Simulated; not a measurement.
System: sum formula GeHCl₂ (charge 0, doublet). It need not be the lowest isomer of its formula. SMILES: [Cl][GeH][Cl]
Geometry: optimised at B3LYP-D3(BJ)/def2-TZVP.

Computed values are from the program. Valence correlation only, unless marked. UHF or UKS for open shells. Spin-orbit coupling is left out. Frozen are the shells of the preceding noble gas and the d and f shells that filled before the atom's block. Non-relativistic. CBS marks a two-point X^-3 extrapolation of the correlation energy; Hartree-Fock from the larger set. [CCSD(T)-MP2]/basis is that difference in the basis named.

The atomisation energy De is 963.4 kJ/mol at RI-MP2/CBS(def2-TZVPPD,def2-QZVPPD)+[CCSD(T)-MP2]/def2-TZVPPD. The vertical ionisation energy (to the singlet) is 9.28 eV at RI-MP2/CBS(def2-TZVPPD,def2-QZVPPD)+[CCSD(T)-MP2]/def2-TZVPPD and the vertical electron affinity (to the singlet; negative means unbound) is 2.22 eV at RI-MP2/CBS(def2-TZVPPD,def2-QZVPPD)+[CCSD(T)-MP2]/def2-TZVPPD. The total energy comes out as -2995.7172 Eh at RI-MP2/CBS(def2-TZVPPD,def2-QZVPPD)+[CCSD(T)-MP2]/def2-TZVPPD and the dipole moment is 1.90 D at CCSD(T)/def2-SVPD. The T1 diagnostic is 0.013 at CCSD/def2-TZVPPD.
